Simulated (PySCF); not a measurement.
C₄H₄BrF, SMILES CC(Br)=C=CF. Heavy atoms are numbered as in [CH3:1][C:2]([Br:3])=[C:4]=[CH:5][F:6]. Hydrogens are named by the atom that carries them.

Geometry optimised at r2SCAN-D4/def2-SVP. The structure was generated by enumeration, and PubChem lists no compound with its InChIKey, so it may never have been made.

Calculation: PBE/def2-TZVP (PySCF).

ESP charges are fitted to the potential on shells at 1.4 to 2.0 van der Waals radii. Atomic charges (e), one atom of each kind:

| atom | Löwdin | Mulliken | meta-Löwdin | ESP fit | IAO |
|---|---|---|---|---|---|
| C1 (CH3) | -0.28 | -0.34 | -0.34 | -0.50 | -0.43 |
| C2 | -0.40 | -0.04 | 0.01 | 0.15 | -0.03 |
| Br3 | 0.32 | -0.08 | -0.04 | -0.10 | -0.01 |
| C4 | -0.10 | 0.04 | -0.09 | -0.08 | -0.09 |
| C5 (CH) | -0.29 | 0.01 | 0.13 | -0.06 | 0.12 |
| F6 | 0.19 | -0.14 | -0.23 | -0.09 | -0.24 |
| H on C1 | 0.14 | 0.13 | 0.14 | 0.18 | 0.17 |
| H on C5 | 0.14 | 0.12 | 0.14 | 0.16 | 0.17 |

Computed Mayer and Wiberg (Löwdin basis) orders of the bonds:
```tsv
bond	Mayer	Wiberg
C1–C2	0.98	1.30
C2–Br3	1.13	1.49
C2–C4	1.81	1.98
C4–C5	1.79	2.04
C5–F6	1.15	1.77
```
